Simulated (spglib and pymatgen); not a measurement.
**Cs₂PdBr₆: one structure**

Cs2PdBr6: cubic, a = 10.7562 Å, b = 10.7562 Å, c = 10.7562 Å, α = 90.00°, β = 90.00°, γ = 90.00°.

**Question.** Compute d for (-2 0 3) and (312) and their interplanar angle.

**Answer.** d(-2 0 3) = 2.983 Å, d(312) = 2.875 Å, angle between normals 90.0°; both lie in the zone [-3 13 -2].

**Question.** Compute d for (-1 1 3) and (130) and their interplanar angle.

**Answer.** d(-1 1 3) = 3.243 Å, d(130) = 3.401 Å, angle between normals 79.0°; both lie in the zone [-9 3 -4].

**Question.** Compute d for (-2 3 0) and (1 2 -2) and their interplanar angle.

**Answer.** d(-2 3 0) = 2.983 Å, d(1 2 -2) = 3.585 Å, angle between normals 68.3°; both lie in the zone [-6 -4 -7].

Structure: Materials Project mp-1205847, relaxed with DFT. By spglib and pymatgen, symprec 0.01 Å.
